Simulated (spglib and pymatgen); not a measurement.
Simulated powder pattern, Cu Kα, λ = 1.54184 Å (kinematic, ideal powder, no thermal factors, no anomalous dispersion; the 14 strongest lines at most, above 1 %, up to 2θ = 90°):

| 2θ (°) | I/Imax (%) |
|---|---|
| 13.58 | 23 |
| 14.98 | 48 |
| 15.81 | 83 |
| 20.41 | 95 |
| 21.38 | 44 |
| 21.98 | 21 |
| 27.84 | 39 |
| 28.46 | 100 |
| 29.82 | 77 |
| 30.61 | 29 |
| 33.99 | 22 |
| 41.50 | 31 |
| 41.85 | 29 |
| 52.47 | 21 |

### Question
Which structure gives this pattern?
(A) KHoBeF6, P2₁/m (No. 11), a = 6.4239 Å, b = 5.8419 Å, c = 7.0861 Å, α = γ = 90.00°, β = 113.01°
(B) KLuBeF6, P2₁/m (No. 11), a = 6.3918 Å, b = 5.7317 Å, c = 7.0050 Å, α = γ = 90.00°, β = 113.12°
(C) KYBeF6, P2₁/m (No. 11), a = 6.4637 Å, b = 5.8656 Å, c = 7.1335 Å, α = γ = 90.00°, β = 112.90°
(D) KErBeF6, P2₁/m (No. 11), a = 6.2940 Å, b = 5.7460 Å, c = 6.8764 Å, α = γ = 90.00°, β = 112.84°

### Answer
A, KHoBeF6, P2₁/m (No. 11), a = 6.4239 Å, b = 5.8419 Å, c = 7.0861 Å, α = γ = 90.00°, β = 113.01°

Other candidates: KLuBeF6, DFT-relaxed, Materials Project mp-1211243; KErBeF6, DFT-relaxed, Materials Project mp-1211447; KYBeF6, DFT-relaxed, Materials Project mp-1211247.

Structure: Materials Project mp-558826, relaxed with DFT. Analysis: spglib and pymatgen, 0.01 Å.
